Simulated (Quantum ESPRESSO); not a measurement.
# VBr2O: which magnetic order is lowest

Does VBr2O prefer parallel or opposed moments, or none?

Program: Quantum ESPRESSO 7.5. Level of theory: PBE; plane waves with GBRV 1.5 PBE potentials, no spin-orbit coupling. Results are calculated unless marked as measured.

### 1. Starting point

The structure is triclinic, space group P-1 (No. 2). The conventional cell has a = 3.604 Å, b = 3.667 Å, c = 7.033 Å, α = 75.12°, β = 75.70°, γ = 89.98°. Nearest to V lie 2 O at 1.80 Å and 4 Br at 2.55 Å. Nearest to Br lie 2 V at 2.55 Å. Nearest to O lie 2 V at 1.80 Å. Farther neighbours and most contacts between anions are not listed.

As a file:

```cif
data_structure
_symmetry_space_group_name_H-M 'P 1'
_symmetry_Int_Tables_number 1
_cell_length_a 3.6039
_cell_length_b 3.6672
_cell_length_c 7.0327
_cell_angle_alpha 75.121
_cell_angle_beta 75.697
_cell_angle_gamma 89.985
_cell_volume 86.85
loop_
_atom_site_label
_atom_site_type_symbol
_atom_site_fract_x
_atom_site_fract_y
_atom_site_fract_z
_atom_site_occupancy
V1 V 0.00000 0.00000 0.00000 1
Br2 Br 0.86998 0.36732 0.26933 1
Br3 Br 0.13002 0.63268 0.73067 1
O4 O 0.50000 0.00000 0.00000 1
```

The cell comes from Materials Project 2023-11-01, a database of computed structures, and need not be the stable phase.

### 2. Start 1: ferro +

The signs are those of the starting moments on the seeded atoms, the atoms that are given a moment.

Input file pw.in:

```
&CONTROL
  calculation = 'scf'
  prefix = 'pwscf'
  outdir = './tmp'
  pseudo_dir = './pseudo'
  disk_io = 'nowf'
/
&SYSTEM
  ibrav = 0
  nat = 4
  ntyp = 3
  ecutwfc = 40
  ecutrho = 280
  nbnd = 26
  occupations = 'smearing'
  smearing = 'fd'
  degauss = 0.00734986
  nspin = 2
  starting_magnetization(1) = 0.1538
  starting_magnetization(2) = 0
  starting_magnetization(3) = 0
/
&ELECTRONS
  conv_thr = 8d-09
  electron_maxstep = 150
  mixing_beta = 0.3
/
ATOMIC_SPECIES
V      50.9415 v_pbe_v1.4.uspp.F.UPF
Br     79.9040 br_pbe_v1.4.uspp.F.UPF
O      15.9990 o_pbe_v1.2.uspp.F.UPF
CELL_PARAMETERS angstrom
   3.6039327231    0.0000000000    0.0000000000
   0.0009709601    3.6672201924    0.0000000000
   1.7373649232    1.8053392380    6.5712062559
ATOMIC_POSITIONS crystal
V       0.0000000000    0.0000000000    0.0000000000
Br      0.8699774200    0.3673161700    0.2693266200
Br      0.1300225800    0.6326838300    0.7306733800
O       0.5000000000    0.0000000000    0.0000000000
K_POINTS automatic
6 6 6 0 0 0
```

Command:

```bash
$ OMP_NUM_THREADS=1 mpirun -n 4 pw.x -nk 4 -in pw.in > pw.out
```

The program printed:

```text
Program PWSCF v.7.5 starts

     Message from routine setup:
     using ibrav=0 with symmetry is DISCOURAGED, use correct ibrav instead

     K-points division:     npool     =       4
     Subspace diagonalization in iterative solution of the eigenvalue problem:

     G-vector sticks info
     --------------------
     sticks:   dense  smooth     PW     G-vecs:    dense   smooth      PW
     Sum        1057     593    185                46361    20003    3527

     Using Slab Decomposition

     bravais-lattice index     =            0
     lattice parameter (alat)  =       6.8104  a.u.
     unit-cell volume          =     586.0779 (a.u.)^3
     number of atoms/cell      =            4
     number of atomic types    =            3
     number of electrons       =        33.00
     number of Kohn-Sham states=           26
     kinetic-energy cutoff     =      40.0000  Ry
     charge density cutoff     =     280.0000  Ry
     scf convergence threshold =      8.0E-09
     mixing beta               =       0.3000
     number of iterations used =            8  plain     mixing
     Exchange-correlation= SLA  PW   PBE  PBE
                           (   1   4   3   4   0   0   0)

     celldm(1)=   6.810446  celldm(2)=   0.000000  celldm(3)=   0.000000
     celldm(4)=   0.000000  celldm(5)=   0.000000  celldm(6)=   0.000000

     crystal axes: (cart. coord. in units of alat)
               a(1) = (   1.000000   0.000000   0.000000 )
               a(2) = (   0.000269   1.017561   0.000000 )
               a(3) = (   0.482075   0.500936   1.823343 )

     reciprocal axes: (cart. coord. in units 2 pi/alat)
               b(1) = (  1.000000 -0.000265 -0.264318 )
               b(2) = (  0.000000  0.982742 -0.269994 )
               b(3) = (  0.000000  0.000000  0.548443 )

     PseudoPot. # 1 for V  read from file:
     v_pbe_v1.4.uspp.F.UPF
     Pseudo is Ultrasoft + core correction, Zval = 13.0
     Generated by new atomic code, or converted to UPF format
     Using radial grid of  853 points,  6 beta functions with:
                l(1) =   0
                l(2) =   0
                l(3) =   1
                l(4) =   1
                l(5) =   2
                l(6) =   2
     Q(r) pseudized with  8 coefficients,  rinner =    1.100   1.100   1.100
                                                       1.100   1.100

     PseudoPot. # 2 for Br read from file:
     br_pbe_v1.4.uspp.F.UPF
     Pseudo is Ultrasoft + core correction, Zval =  7.0
     Generated by new atomic code, or converted to UPF format
     Using radial grid of  879 points,  6 beta functions with:
                l(1) =   0
                l(2) =   0
                l(3) =   1
                l(4) =   1
                l(5) =   2
                l(6) =   2
     Q(r) pseudized with  8 coefficients,  rinner =    1.100   1.100   1.100
                                                       1.100   1.100

     PseudoPot. # 3 for O  read from file:
     o_pbe_v1.2.uspp.F.UPF
     Pseudo is Ultrasoft + core correction, Zval =  6.0
     Generated by new atomic code, or converted to UPF format
     Using radial grid of  737 points,  5 beta functions with:
                l(1) =   0
                l(2) =   0
                l(3) =   1
                l(4) =   1
                l(5) =   2
     Q(r) pseudized with  8 coefficients,  rinner =    0.900   0.900   0.900
                                                       0.900   0.900

     atomic species   valence    mass     pseudopotential
     V                13.00    50.94150     V ( 1.00)
     Br                7.00    79.90400     Br( 1.00)
     O                 6.00    15.99900     O ( 1.00)

     Starting magnetic structure
     atomic species   magnetization
     V               0.154
     Br              0.000
     O               0.000

      2 Sym. Ops., with inversion, found

   Cartesian axes

     site n.     atom                  positions (alat units)
         1        V      tau(   1) = (   0.0000000   0.0000000   0.0000000  )
         2        Br     tau(   2) = (   0.9999119   0.5086819   0.4910749  )
         3        Br     tau(   3) = (   0.4824322   1.0098147   1.3322683  )
         4        O      tau(   4) = (   0.5000000   0.0000000   0.0000000  )

     number of k points=   112  Fermi-Dirac smearing, width (Ry)=  0.0073

     Number of k-points >= 100: set verbosity='high' to print them.

     Dense  grid:    46361 G-vectors     FFT dimensions: (  40,  40,  72)

     Smooth grid:    20003 G-vectors     FFT dimensions: (  27,  27,  54)

     Check: negative core charge=   -0.000001
     Generating pointlists ...
     new r_m :   0.2063 (alat units)  1.4047 (a.u.) for type    1
     new r_m :   0.2917 (alat units)  1.9863 (a.u.) for type    2
     new r_m :   0.2063 (alat units)  1.4047 (a.u.) for type    3

     Initial potential from superposition of free atoms

     starting charge      32.9987, renormalised to      33.0000

     negative rho (up, down):  6.500E-04 4.749E-04
     Starting wfcs are   22 randomized atomic wfcs +    4 random wfcs

     Self-consistent Calculation

     iteration #  1     ecut=    40.00 Ry     beta= 0.30
     Davidson diagonalization with overlap
     ethr =  1.00E-02,  avg # of iterations =  6.2

     negative rho (up, down):  6.262E-04 6.852E-04

     total energy              =    -271.09566940 Ry
     estimated scf accuracy    <       0.90833107 Ry

     total magnetization       =     1.00 Bohr mag/cell
     absolute magnetization    =     1.38 Bohr mag/cell

     iteration #  2     ecut=    40.00 Ry     beta= 0.30
     Davidson diagonalization with overlap
     ethr =  2.75E-03,  avg # of iterations =  2.0

     negative rho (up, down):  5.136E-04 7.121E-04

     total energy              =    -271.18253721 Ry
     estimated scf accuracy    <       0.74163182 Ry

     total magnetization       =     1.08 Bohr mag/cell
     absolute magnetization    =     1.98 Bohr mag/cell

     iteration #  3     ecut=    40.00 Ry     beta= 0.30
     Davidson diagonalization with overlap
     ethr =  2.25E-03,  avg # of iterations =  1.1

     negative rho (up, down):  4.910E-04 7.908E-04

     total energy              =    -271.31304180 Ry
     estimated scf accuracy    <       0.17748593 Ry

     total magnetization       =     1.00 Bohr mag/cell
     absolute magnetization    =     1.38 Bohr mag/cell

     [... further iterations left out ...]

     iteration # 11     ecut=    40.00 Ry     beta= 0.30
     Davidson diagonalization with overlap
     ethr =  5.22E-09,  avg # of iterations =  2.0

     negative rho (up, down):  3.718E-04 1.031E-03

     total energy              =    -271.32821126 Ry
     estimated scf accuracy    <       0.00000281 Ry

     total magnetization       =     1.00 Bohr mag/cell
     absolute magnetization    =     1.40 Bohr mag/cell

     iteration # 12     ecut=    40.00 Ry     beta= 0.30
     Davidson diagonalization with overlap
     ethr =  5.22E-09,  avg # of iterations =  1.5

     negative rho (up, down):  3.716E-04 1.031E-03

     total energy              =    -271.32821166 Ry
     estimated scf accuracy    <       0.00000012 Ry

     total magnetization       =     1.00 Bohr mag/cell
     absolute magnetization    =     1.40 Bohr mag/cell

     iteration # 13     ecut=    40.00 Ry     beta= 0.30
     Davidson diagonalization with overlap
     ethr =  3.71E-10,  avg # of iterations =  2.0

     negative rho (up, down):  3.715E-04 1.031E-03

     total energy              =    -271.32821173 Ry
     estimated scf accuracy    <       0.00000001 Ry

     total magnetization       =     1.00 Bohr mag/cell
     absolute magnetization    =     1.40 Bohr mag/cell

     iteration # 14     ecut=    40.00 Ry     beta= 0.30
     Davidson diagonalization with overlap
     ethr =  3.68E-11,  avg # of iterations =  2.0

     negative rho (up, down):  3.715E-04 1.031E-03

     Magnetic moment per site  (integrated on atomic sphere of radius R)
     atom   1 (R=0.206)  charge=  9.1998  magn=  0.8075
     atom   2 (R=0.292)  charge=  4.8446  magn= -0.0296
     atom   3 (R=0.292)  charge=  4.8446  magn= -0.0296
     atom   4 (R=0.206)  charge=  4.9941  magn= -0.1015

     End of self-consistent calculation

     Number of k-points >= 100: set verbosity='high' to print the bands.

     the Fermi energy is     5.0250 ev

!    total energy              =    -271.32821174 Ry
     estimated scf accuracy    <          2.2E-09 Ry
     smearing contrib. (-TS)   =      -0.00275558 Ry
     internal energy E=F+TS    =    -271.32545616 Ry

     The total energy is F=E-TS. E is the sum of the following terms:
     one-electron contribution =    -173.29991878 Ry
     hartree contribution      =      97.57268751 Ry
     xc contribution           =     -79.08370567 Ry
     ewald contribution        =    -116.51451921 Ry

     total magnetization       =     1.00 Bohr mag/cell
     absolute magnetization    =     1.40 Bohr mag/cell

     convergence has been achieved in  14 iterations

=------------------------------------------------------------------------------=
   JOB DONE.
=------------------------------------------------------------------------------=
```

Wall time 56 s (4 MPI ranks of Intel Xeon Platinum 8488C (Sapphire Rapids), shared host); peak memory 0.71 GiB.

Spin moment in the atom's sphere by atom:

| atom | spin moment in the atom's sphere (μB) |
| --- | --- |
| V1 | 0.807 |
| Br2 | -0.030 |
| Br3 | -0.030 |
| O4 | -0.102 |

This step gave:

```yaml
smearing_term_ts: 0.03749 eV
magnetization: 0.999 μB
absolute_magnetization: 1.398 μB
final_state: ferromagnetic
```

### 3. Start 2: antiferro q=(1/2,1/2,0) +−

The cell is doubled to 8 atoms to hold this order. The wavevector q is in fractions of the reciprocal vectors of the crystal's primitive cell, as the cells of these inputs are built from it; moments change sign between cells as cos(2π q·R).

Input file pw.in:

```
&CONTROL
  calculation = 'scf'
  prefix = 'pwscf'
  outdir = './tmp'
  pseudo_dir = './pseudo'
  disk_io = 'nowf'
/
&SYSTEM
  ibrav = 0
  nat = 8
  ntyp = 4
  ecutwfc = 40
  ecutrho = 280
  nbnd = 45
  occupations = 'smearing'
  smearing = 'fd'
  degauss = 0.00734986
  nspin = 2
  starting_magnetization(1) = 0.1538
  starting_magnetization(2) = -0.1538
  starting_magnetization(3) = 0
  starting_magnetization(4) = 0
/
&ELECTRONS
  conv_thr = 1.6d-08
  electron_maxstep = 150
  mixing_beta = 0.3
/
ATOMIC_SPECIES
V1     50.9415 v_pbe_v1.4.uspp.F.UPF
V2     50.9415 v_pbe_v1.4.uspp.F.UPF
Br     79.9040 br_pbe_v1.4.uspp.F.UPF
O      15.9990 o_pbe_v1.2.uspp.F.UPF
CELL_PARAMETERS angstrom
   7.2078654462    0.0000000000    0.0000000000
   3.6049036832    3.6672201924    0.0000000000
   1.7373649232    1.8053392380    6.5712062559
ATOMIC_POSITIONS crystal
V1      0.0000000000    0.0000000000    0.0000000000
V2      0.5000000000    0.0000000000    0.0000000000
Br      0.2513306250    0.3673161700    0.2693266200
Br      0.7513306250    0.3673161700    0.2693266200
Br      0.7486693750    0.6326838300    0.7306733800
Br      0.2486693750    0.6326838300    0.7306733800
O       0.2500000000    0.0000000000    0.0000000000
O       0.7500000000    0.0000000000    0.0000000000
K_POINTS automatic
3 6 6 0 0 0
```

The program printed:

```text
[banner, memory and clock lines left out]
Program PWSCF v.7.5 starts

     Message from routine setup:
     using ibrav=0 with symmetry is DISCOURAGED, use correct ibrav instead

     bravais-lattice index     =            0
     lattice parameter (alat)  =      13.6209  a.u.
     unit-cell volume          =    1172.1558 (a.u.)^3
     number of atoms/cell      =            8
     number of atomic types    =            4
     number of electrons       =        66.00
     number of Kohn-Sham states=           45
     kinetic-energy cutoff     =      40.0000  Ry
     charge density cutoff     =     280.0000  Ry
     scf convergence threshold =      1.6E-08
     mixing beta               =       0.3000
     number of iterations used =            8  plain     mixing
     Exchange-correlation= SLA  PW   PBE  PBE
                           (   1   4   3   4   0   0   0)

     celldm(1)=  13.620892  celldm(2)=   0.000000  celldm(3)=   0.000000
     celldm(4)=   0.000000  celldm(5)=   0.000000  celldm(6)=   0.000000

     crystal axes: (cart. coord. in units of alat)
               a(1) = (   1.000000   0.000000   0.000000 )
               a(2) = (   0.500135   0.508780   0.000000 )
               a(3) = (   0.241037   0.250468   0.911672 )

     reciprocal axes: (cart. coord. in units 2 pi/alat)
               b(1) = (  1.000000 -0.983007  0.005676 )
               b(2) = (  0.000000  1.965485 -0.539987 )
               b(3) = (  0.000000  0.000000  1.096886 )

     PseudoPot. # 1 for V  read from file:
     v_pbe_v1.4.uspp.F.UPF
     Pseudo is Ultrasoft + core correction, Zval = 13.0

     PseudoPot. # 2 for V  read from file:
     v_pbe_v1.4.uspp.F.UPF
     Pseudo is Ultrasoft + core correction, Zval = 13.0

     PseudoPot. # 3 for Br read from file:
     br_pbe_v1.4.uspp.F.UPF
     Pseudo is Ultrasoft + core correction, Zval =  7.0

     PseudoPot. # 4 for O  read from file:
     o_pbe_v1.2.uspp.F.UPF
     Pseudo is Ultrasoft + core correction, Zval =  6.0

     atomic species   valence    mass     pseudopotential
     V1               13.00    50.94150     V ( 1.00)
     V2               13.00    50.94150     V ( 1.00)
     Br                7.00    79.90400     Br( 1.00)
     O                 6.00    15.99900     O ( 1.00)

     Starting magnetic structure
     atomic species   magnetization
     V1              0.154
     V2             -0.154
     Br              0.000
     O               0.000

      2 Sym. Ops., with inversion, found

   Cartesian axes

     site n.     atom                  positions (alat units)
         1        V1     tau(   1) = (   0.0000000   0.0000000   0.0000000  )
         2        V2     tau(   2) = (   0.5000000   0.0000000   0.0000000  )
         3        Br     tau(   3) = (   0.4999560   0.2543409   0.2455374  )
         4        Br     tau(   4) = (   0.9999560   0.2543409   0.2455374  )
         5        Br     tau(   5) = (   1.2412161   0.5049073   0.6661342  )
         6        Br     tau(   6) = (   0.7412161   0.5049073   0.6661342  )
         7        O      tau(   7) = (   0.2500000   0.0000000   0.0000000  )
         8        O      tau(   8) = (   0.7500000   0.0000000   0.0000000  )

     number of k points=    56  Fermi-Dirac smearing, width (Ry)=  0.0073
                       cart. coord. in units 2pi/alat
        k(    1) = (   0.0000000   0.0000000   0.0000000), wk =   0.0092593
        k(    2) = (   0.0000000   0.0000000   0.1828144), wk =   0.0185185
        k(    3) = (   0.0000000   0.0000000   0.3656287), wk =   0.0185185
        k(    4) = (   0.0000000   0.0000000  -0.5484431), wk =   0.0092593
        k(    5) = (   0.0000000   0.3275808  -0.0899979), wk =   0.0185185
        [... 51 further k-points ...]

     Dense  grid:    92695 G-vectors     FFT dimensions: (  75,  54,  72)

     Smooth grid:    40063 G-vectors     FFT dimensions: (  60,  40,  54)

     Check: negative core charge=   -0.000001
     Generating pointlists ...
     new r_m :   0.1031 (alat units)  1.4047 (a.u.) for type    1
     new r_m :   0.1031 (alat units)  1.4047 (a.u.) for type    2
     new r_m :   0.1458 (alat units)  1.9863 (a.u.) for type    3
     new r_m :   0.1031 (alat units)  1.4047 (a.u.) for type    4

     Initial potential from superposition of free atoms

     starting charge      65.9975, renormalised to      66.0000

     negative rho (up, down):  8.183E-04 7.951E-04
     Starting wfcs are   44 randomized atomic wfcs +    1 random wfcs

     Self-consistent Calculation

     iteration #  1     ecut=    40.00 Ry     beta= 0.30
     Davidson diagonalization with overlap
     ethr =  1.00E-02,  avg # of iterations =  5.5

     negative rho (up, down):  1.206E-03 9.709E-04

     total energy              =    -542.19854168 Ry
     estimated scf accuracy    <       1.78992950 Ry

     total magnetization       =    -0.00 Bohr mag/cell
     absolute magnetization    =     2.37 Bohr mag/cell

     iteration #  2     ecut=    40.00 Ry     beta= 0.30
     Davidson diagonalization with overlap
     ethr =  2.71E-03,  avg # of iterations =  2.0

     negative rho (up, down):  1.166E-03 8.489E-04

     total energy              =    -542.37081504 Ry
     estimated scf accuracy    <       1.38639275 Ry

     total magnetization       =    -0.00 Bohr mag/cell
     absolute magnetization    =     3.11 Bohr mag/cell

     [... further iterations left out ...]

     iteration # 13     ecut=    40.00 Ry     beta= 0.30
     Davidson diagonalization with overlap
     ethr =  1.73E-09,  avg # of iterations =  2.0

     negative rho (up, down):  1.836E-03 1.345E-03

     total energy              =    -542.65464453 Ry
     estimated scf accuracy    <       0.00000004 Ry

     total magnetization       =    -0.00 Bohr mag/cell
     absolute magnetization    =     2.19 Bohr mag/cell

     iteration # 14     ecut=    40.00 Ry     beta= 0.30
     Davidson diagonalization with overlap
     ethr =  6.72E-11,  avg # of iterations =  2.0

     negative rho (up, down):  1.837E-03 1.345E-03

     Magnetic moment per site  (integrated on atomic sphere of radius R)
     atom   1 (R=0.103)  charge=  9.1962  magn=  0.6967
     atom   2 (R=0.103)  charge=  9.1966  magn= -0.6967
     atom   3 (R=0.146)  charge=  4.8435  magn= -0.0000
     atom   4 (R=0.146)  charge=  4.8433  magn=  0.0000
     atom   5 (R=0.146)  charge=  4.8435  magn= -0.0000
     atom   6 (R=0.146)  charge=  4.8433  magn=  0.0000
     atom   7 (R=0.103)  charge=  4.9945  magn=  0.0000
     atom   8 (R=0.103)  charge=  4.9945  magn=  0.0000

     End of self-consistent calculation

     Number of k-points >= 100: set verbosity='high' to print the bands.

     the Fermi energy is     5.0564 ev

!    total energy              =    -542.65464458 Ry
     estimated scf accuracy    <          7.9E-09 Ry
     smearing contrib. (-TS)   =      -0.00480899 Ry
     internal energy E=F+TS    =    -542.64983559 Ry

     The total energy is F=E-TS. E is the sum of the following terms:
     one-electron contribution =    -346.53771796 Ry
     hartree contribution      =     195.06618689 Ry
     xc contribution           =    -158.14926609 Ry
     ewald contribution        =    -233.02903843 Ry

     total magnetization       =     0.00 Bohr mag/cell
     absolute magnetization    =     2.19 Bohr mag/cell

     convergence has been achieved in  14 iterations
```

The job ended after 2.2 min (4 MPI ranks; peak memory 1.2 GiB; 8.8 min of CPU time).

Spin moment in the atom's sphere by atom:

| atom | spin moment in the atom's sphere (μB) |
| --- | --- |
| V1 | 0.697 |
| V2 | -0.697 |
| Br3 | 0.000 |
| Br4 | 0.000 |
| Br5 | 0.000 |
| Br6 | 0.000 |
| O7 | 0.000 |
| O8 | 0.000 |

Read from the output:

```
smearing term TS       : 0.06543 eV
magnetization          : 0 μB
absolute magnetization : 2.191 μB
final state            : antiferromagnetic
```

(Part 1 of 2 ends here.)

[Logs and program files are shortened in this print: banners, set-up blocks, solver, clock and traceback lines can be left out without a mark of their own.]

[Logs are printed without paths, hosts, clocks, repeated set-up lines and the standing remarks that a program may print on its own settings, such as how far it seeks lower states.]

[Hosts, paths, dates, database ids (printed as entryN), source tags and the programs' standing remarks are cut or masked in the printed files.]

[Where a cell is said to come from a database of computed structures, the database is the Materials Project.]
